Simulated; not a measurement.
## Reaction energy: levels of theory

We look at the reaction energy. Reaction: Co (hcp) + 1/2 O2 (gas) → CoO (R-3m). A negative value means that the right-hand side lies lower.

CoO (R-3m), 64 atoms in the cell, the relaxed perfect crystal repeated, atoms not moved again; metallic (partly filled levels) with PBE; spin state with PBE: moments up on 16 and down on 16 atoms, net moment 0.0 μB a cell. Conventional cell: a = b = 2.8274 Å, c = 8.0064 Å, α = β = 90.00°, γ = 120.00°.

Co (hcp, P6₃/mmc), 2 atoms in the cell; spin state with PBE: parallel moments, net moment 3.2 μB a cell.

The program with PAW potentials; structures come from PBE relaxations, nuclei static, no net charge. The program runs with its PAW set soft_1. Other levels take these structures. The lattices are those relaxed with PBE, so at other levels the solids can be strained, which adds to the spread. A dispersion term (D3(BJ), or D4 for r2SCAN) was computed beside these levels and is taken off wherever the name lacks it. Space groups of crystals are read within 0.01 Å. The d electrons get no Hubbard U. Spin states are those reached from the starting moments, not proven ground states. The state moves with the level: Co (hcp) has a net moment of 3.5 μB with r2SCAN+D4 and 3.2 μB with PBE.

| Functional | value (eV) |
|---|---|
| PBE | -1.21 |
| RPBE | [?] |
| r2SCAN+D4 | -2.10 |

Q: Some entries are withheld; supply them.

A: 
- RPBE, value (eV): -0.98

The levels shown span 1.12 eV, from r2SCAN+D4 (-2.10) to RPBE (-0.98).

Rough cost of one single point on CoO (R-3m), against RPBE's on the same shared machine and with each level's own mesh and cutoff: r2SCAN about 3 times.
